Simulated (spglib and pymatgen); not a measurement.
Total pair distribution g(r) of the ideal crystal, all pairs weighted alike, broadened by a Gaussian of σ = 0.08 Å:

```
r (Å) | g(r)
      2.2 |  0.00
      2.3 | # 0.17
      2.4 | ######## 1.86
      2.5 | ############################# 6.39
      2.6 | ############################## 6.66
      2.7 | ######### 2.04
      2.8 | # 0.20
      2.9 |  0.01
      3.0 |  0.00
      3.1 |  0.00
      3.2 |  0.00
      3.3 |  0.01
      3.4 | # 0.19
      3.5 | #### 0.96
      3.6 | ####### 1.62
      3.7 | ##### 1.18
      3.8 | ## 0.34
      3.9 |  0.03
      4.0 |  0.02
      4.1 | # 0.21
      4.2 | #### 0.80
      4.3 | ######### 2.06
      4.4 | ################ 3.54
      4.5 | ########### 2.43
      4.6 | ### 0.63
      4.7 | # 0.12
      4.8 | #### 0.80
      4.9 | ########## 2.29
      5.0 | ######### 2.06
      5.1 | ##### 1.01
      5.2 | ## 0.46
      5.3 | # 0.14
      5.4 |  0.03
      5.5 | # 0.23
      5.6 | #### 0.97
      5.7 | ##### 1.18
      5.8 | ### 0.71
      5.9 | ## 0.43
      6.0 | #### 0.79
```

Task: Which structure gives this pair distribution?
A) NbNi6Mo, Pmm2 (No. 25), a = 4.2145 Å, b = 5.0285 Å, c = 4.4693 Å, α = β = γ = 90.00°
B) NbNiAs, Pnma (No. 62), a = 6.3316 Å, b = 3.7103 Å, c = 7.2710 Å, α = β = γ = 90.00°
C) NbSiNi, Pnma (No. 62), a = 6.2405 Å, b = 3.6934 Å, c = 7.0789 Å, α = β = γ = 90.00°
D) NbNiTe5, Cmcm (No. 63), a = 3.7097 Å, b = 13.8230 Å, c = 15.1482 Å, α = β = γ = 90.00°

Result: A, NbNi6Mo, Pmm2 (No. 25), a = 4.2145 Å, b = 5.0285 Å, c = 4.4693 Å, α = β = γ = 90.00°

Other candidates: NbNiTe5, DFT-relaxed, Materials Project mp-8999; NbNiAs, DFT-relaxed, Materials Project mp-1103243; NbSiNi, DFT-relaxed, Materials Project mp-1102658.

Structure: Materials Project mp-1220426, relaxed with DFT. Analysis: spglib and pymatgen, 0.01 Å.
